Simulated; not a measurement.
Relaxation path of [Si(Me)3Cl]+ (intended: bonds 1 Cl–Si, 9 C–H, 3 C–Si) (flat 2D drawing taken as the geometry). Method: PBE0/def2-TZVP, unrestricted.

```xyz
14

C     -1.9397     0.5110     0.0000
Si    -0.0001     0.5110     0.0000
C      1.9396     0.5110     0.0000
C     -0.0001    -1.4287     0.0000
Cl    -0.0001     2.4506     0.0000
H     -3.0253     0.5110     0.0000
H     -1.9397     1.5973     0.0000
H     -2.0721    -0.5671     0.0000
H      3.0259     0.5110     0.0000
H      1.9396     1.5965     0.0000
H      2.0720    -0.5671     0.0000
H     -0.0001    -2.5142     0.0000
H      1.0781    -1.5611     0.0000
H     -1.0781    -1.5611     0.0000
```
Charge +1, spin multiplicity 2.

Energy above the end point at the optimiser's evaluations (trial steps that it rejected included):

(evaluation, kcal/mol): (1, 274.81); (10, 105.57); (19, 4.18); (29, 0.50); (38, 0.21); (47, 0.08); (56, 0.07); (65, 0.05); (74, 0.02); (84, 0.01); (93, 0.00); (102, 0.00)

Distances along the way (Å):

| evaluation | C1–H14 | C1–Si2 |
|---|---|---|
| 1 | 2.24 | 1.94 |
| 21 | 2.80 | 4.28 |
| 41 | 2.37 | 4.54 |
| 61 | 2.34 | 4.53 |
| 81 | 2.33 | 4.52 |
| 102 | 2.34 | 4.53 |

Outcome: it ends as a complex of C2H6ClSi + CH3 (closest contact C1···H14 2.3 Å, total charge +1); very flat minimum (lowest mode 15 cm⁻¹; its symmetry is not resolved) (C1). The run left the plane of its flat start without a push: numerical noise or an electronic solution of lower symmetry broke it. Which piece holds the charge and spin is not read from the run. Distances between the pieces and their soft modes are only loosely converged. Another start of this set ends 20.6 kcal/mol lower at this level (the intended structure, bonds 1 Cl–Si, 9 C–H, 3 C–Si; Cs). <S²> = 0.75.
